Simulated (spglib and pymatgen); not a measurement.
# La2Fe2Si2C: a form to analyse

La₂Fe₂Si₂C: monoclinic, a = 10.9284 Å, b = 3.9957 Å, c = 7.1073 Å, α = 90.00°, β = 126.97°, γ = 90.00°.

Problem. Give the spacings of the planes (331) and (001) and the angle between them.

Solution. d(331) = 1.128 Å, d(001) = 5.678 Å, angle between normals 64.4°; both lie in the zone [1 -1 0].

Problem. Compute d for (-1 2 3) and (0 -1 3) and their interplanar angle.

Solution. d(-1 2 3) = 1.459 Å, d(0 -1 3) = 1.711 Å, angle between normals 73.0°; both lie in the zone [931].

Problem. Give the spacings of the planes (331) and (-2 2 3) and the angle between them.

Solution. d(331) = 1.128 Å, d(-2 2 3) = 1.513 Å, angle between normals 35.8°; both lie in the zone [7 -11 12].

The structure is the DFT-relaxed one (GGA, GGA+U or r2SCAN) of Materials Project entry mp-1025290. Analysis: spglib and pymatgen, 0.01 Å.
